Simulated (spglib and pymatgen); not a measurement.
HoAlRh in Pnma

Space group Pnma (No. 62); a = 6.8468 Å, b = 4.1277 Å, c = 7.9435 Å, α = 90.00°, β = 90.00°, γ = 90.00°

```tsv
atom	site	symmetry	x	y	z
Ho	4c	.m.	0.0374	0.2500	0.6796
Al	4c	.m.	0.1347	0.2500	0.0598
Rh	4c	.m.	0.2637	0.2500	0.3788
```

In the conventional cell, repeated periodically, the Ho atom at (0.0374, 0.2500, 0.6796) of the first cell is removed; no atom relaxes.

Question: What space group results, and how do the sites split?

Answer: Monoclinic, point group m (order 2, from 8), Pearson symbol mP11. Sites in one of the equivalent settings:

Space group Pm (No. 6); a = 6.847 Å, b = 4.128 Å, c = 7.943 Å, α = β = γ = 90.00°

```json
[
 {"atom": "Ho", "site": "1a", "symmetry": "m", "x": "0.5374", "y": "0.0000", "z": "0.8204"},
 {"atom": "Ho", "site": "1b", "symmetry": "m", "x": "0.4626", "y": "0.5000", "z": "0.1796"},
 {"atom": "Ho", "site": "1b", "symmetry": "m", "x": "0.9626", "y": "0.5000", "z": "0.3204"},
 {"atom": "Al", "site": "1a", "symmetry": "m", "x": "0.6347", "y": "0.0000", "z": "0.4402"},
 {"atom": "Al", "site": "1b", "symmetry": "m", "x": "0.3653", "y": "0.5000", "z": "0.5598"},
 {"atom": "Al", "site": "1b", "symmetry": "m", "x": "0.8653", "y": "0.5000", "z": "0.9402"},
 {"atom": "Al", "site": "1a", "symmetry": "m", "x": "0.1347", "y": "0.0000", "z": "0.0598"},
 {"atom": "Rh", "site": "1a", "symmetry": "m", "x": "0.7637", "y": "0.0000", "z": "0.1212"},
 {"atom": "Rh", "site": "1b", "symmetry": "m", "x": "0.2363", "y": "0.5000", "z": "0.8788"},
 {"atom": "Rh", "site": "1b", "symmetry": "m", "x": "0.7363", "y": "0.5000", "z": "0.6212"},
 {"atom": "Rh", "site": "1a", "symmetry": "m", "x": "0.2637", "y": "0.0000", "z": "0.3788"}
]
```

The structure is the DFT-relaxed one (GGA, GGA+U or r2SCAN) of Materials Project entry mp-1212088. By spglib and pymatgen, symprec 0.01 Å.
